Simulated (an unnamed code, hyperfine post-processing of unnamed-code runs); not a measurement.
# From spin density to shift: 7Li in LiFeP3O9

A spin-polarised calculation (DFT, PBEsol+U, plane-wave PAW, default files (PAW set soft_2), collinear spin, scalar-relativistic; the unnamed code) with all Fe moments parallel (S = 2 each) puts a spin density ρ↑ − ρ↓ of -0.001635 e/Å³, counted along the moments, at one Li nucleus (1 Fe through links of 75° (3)). Take g = 2, spin-only moments and Θ = 0 K (a pure Curie law); γ/2π of 7Li is 16.5483 MHz/T.

**Task.** Find the contact field, the hyperfine constant and the contact shift at 330 K and 380 K, supposing that the crystal is a paramagnet with these local moments at both.

1. A spin density ρ_s carries a moment density μB ρ_s, and the contact field is B_c = (2μ₀/3) μB ρ_s. For 1 e/Å³ that is 7.769 T, so B_c = -0.0127 T.

2. With H = A S·I summed over the ions, A = γB_c/(2πS) = 16.5483 × −0.0127 / 2 = -0.105 MHz.

3. In a field B0 the paramagnet reaches only a fraction of saturation, M/M_sat = g μB (S + 1) B0 / [3 k_B (T − Θ)]. At 330 K this is 4.0710e-03 per tesla, or 1.91 % at 4.7 T.

4. The shift is that fraction of B_c over B0, so B0 drops out: δ = -0.0127 × 4.0710e-03 × 10⁶ = -52 ppm at 330 K.

5. At 380 K it scales by (330 − Θ)/(380 − Θ) = 0.868, to -45 ppm.

6. The sign says that the spin at the nucleus is opposite to the Fe moments, as where spin polarisation outweighs delocalisation. Over this level and the 2 others of the session's ladder with the same moment and an open gap (any hybrids aside), the field runs from -0.0195 to -0.0120 T. Orbital and pseudocontact parts are not included.

Wall times in the study that this comes from, which may hold more runs than are used here (unnamed code, LiFeP3O9, 28 atoms), all on 4 threads of Intel Xeon 6975P-C (Granite Rapids), shared host:

| run | level | k-mesh | cutoff | runs | wall time |
| --- | --- | --- | --- | --- | --- |
| relaxation of atoms and fields at the nuclei | PBEsol+U, spin-polarised | 2×4×4 | 420 eV | 1 | 6.8 min |
| SCF and fields at the nuclei | PBEsol+U, spin-polarised | 3×5×5 | 420 eV | 3 | 2.5 to 8.1 min each |
| SCF and fields at the nuclei | r2SCAN, spin-polarised | 3×5×5 | 500 eV | 1 | 6.7 min |
| SCF and fields at the nuclei (altered settings) | PBEsol+U, spin-polarised | 3×5×5 | 420 eV | 1 | 7.8 min |

[Hosts, paths, dates, database ids (printed as entryN), source tags and the programs' standing remarks are cut or masked in the printed files.]
